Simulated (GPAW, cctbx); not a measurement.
# By hand: from a DFT structure factor to an extinction distance in ScCo3C

ScCo3C, Pm-3m (no. 221), a = 3.8155 Å, b = 3.8155 Å, c = 3.8155 Å, α = 90.00°, β = 90.00°, γ = 90.00°.

| atom | mult. | x | y | z |
| --- | --- | --- | --- | --- |
| Co1 | 3 | 0 | 1/2 | 1/2 |
| Sc1 | 1 | 0 | 0 | 0 |
| C1 | 1 | 1/2 | 1/2 | 1/2 |

The structure was built from the perovskite structure type, with a starting volume within about 10 % of a database entry's, and then relaxed; it need not be the stable form.

A DFT run (GPAW, PBE, 550 eV, 6×6×6 k-points, Fermi–Dirac width 0.1 eV, spin-polarised) gives the static X-ray structure factor of 010 as 11.225 e for the conventional cell; superposed free atoms give 10.936 e. **Problem.** Find the Fourier component V of the crystal potential and the two-beam extinction distance at 80 kV in both cases.

### 1. Geometry

The cell volume is Ω = 55.55 Å³ and d(010) = 3.8155 Å, so g = 1/d = 0.2621 Å⁻¹.

### 2. The nuclei

Electrons feel nuclei as well as electrons, so the nuclear charges are summed with the same phases.

Phase sums Σ exp(2πi h·x), turned so that the total is real and positive: Co +1.000, Sc -1.000, C +1.000. Then F_Z = 27 × (+1.000) + 21 × (-1.000) + 6 × (+1.000) = 12.00 e. The electron term has the same sign for this reflection.

### 3. Mott–Bethe

Poisson's equation, term by term, gives V = (e/4πε₀)(F_Z − F)/(πΩg²), with e/4πε₀ = 14.3996 V Å.

The prefactor is 14.3996 × 3.8155²/(π × 55.55) = 1.20125 V per electron. Free atoms: (12.00 − 10.936) × 1.20125 = 1.278 V. Crystal: (12.00 − 11.225) × 1.20125 = 0.931 V. F changes by +2.64 % and V by -27.2 %: the same 0.29 e is measured against F_Z − F = 1.1 e in place of F = 10.9 e.

### 4. Extinction distance

In the two-beam case ξ = 1/(λU) with U = 2γm₀eV/h², that is ξ = 150.41 V Å²/(γλV).

At 80 kV, λ = 0.04176 Å and γ = 1.1566. Free atoms: ξ = 2437 Å. Crystal: ξ = 3345 Å. The thickness fringes go as sin²(πt/ξ), so the two patterns slip by a quarter of a period when t|1/ξ₁ − 1/ξ₀| = 1/4, at t ≈ 224 nm. Thermal motion, absorption and many-beam coupling, left out here, change a real pattern.

### 5. Answer

V(010) is 0.93 V against 1.28 V, and ξ is 3345 against 2437 Å. Limits: static atoms, two beams.

Run times and hardware (ScCo3C), on shared hosts:

| program | run | level | atoms | k-mesh | cutoff | hardware | wall time |
| --- | --- | --- | --- | --- | --- | --- | --- |
| GPAW | relaxation | PBE, spin-polarised | 5 | 5×5×5 | 670 eV | 4 MPI ranks of Arm Neoverse V2 | 42 s |
| GPAW | SCF and density | PBE, spin-polarised | 5 | 6×6×6 | 550 eV | 4 MPI ranks of Arm Neoverse V2 | 23 s |
| cctbx | structure factors | – | – | – | – | 1 thread of Arm Neoverse V2 | 0.23 s |

Each time is that of one step. Some steps read the files of earlier runs, which need not all be listed here.
